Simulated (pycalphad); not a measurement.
All values are pycalphad results on the COST 507 light-alloy database (1999) (1 atm), not direct measurements. The data set is of 1999 and partly superseded. Phase fractions are per mole of atoms. Diffusion is slow at the low end, where real alloys seldom reach equilibrium.

Give the equilibrium state of Ti-94.87W (wt.%) at 3025 K.

BCC_A2, fraction 0.898, with 96.5 W wt.%; LIQUID, fraction 0.102, with 71.6 W wt.%.

Give the equilibrium state of Ti-94.87W (wt.%) at 550 K.

BCC_A2, fraction 0.975, with 95.6 W wt.%; HCP_A3, fraction 0.025, with <0.01 W wt.%.

BCC_A2 is bcc; HCP_A3 is hcp.
